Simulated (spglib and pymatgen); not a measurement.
Space group P321 (No. 150); a = b = 8.8764 Å, c = 5.0397 Å, α = β = 90.00°, γ = 120.00°

```csv
atom,site,symmetry,x,y,z
Na,3f,.2.,0.2879,0.2879,0.5000
Ca,3e,.2.,0.0000,0.3719,0.0000
Al,2d,3..,0.3333,0.6667,0.4987
Al,1a,32.,0.0000,0.0000,0.0000
F,6g,1,0.4752,0.2246,0.2942
F,6g,1,0.1429,0.5913,0.2908
F,6g,1,0.0859,0.1941,0.2014
```

Task: Decompose the zone-centre vibrations into irreducible representations and say which are IR or Raman active.

Result: Point group 32, 27 atoms in the primitive cell, 81 modes. Γ = 12A1 + 15A2 + 27E. Acoustic: A2 + E. IR active: 14A2 + 26E. Raman active: 12A1 + 26E. Silent: none. (Labels as in phonopy's character tables, standard setting.)

Structure: Materials Project mp-17944, relaxed with DFT. By spglib and pymatgen, symprec 0.01 Å.
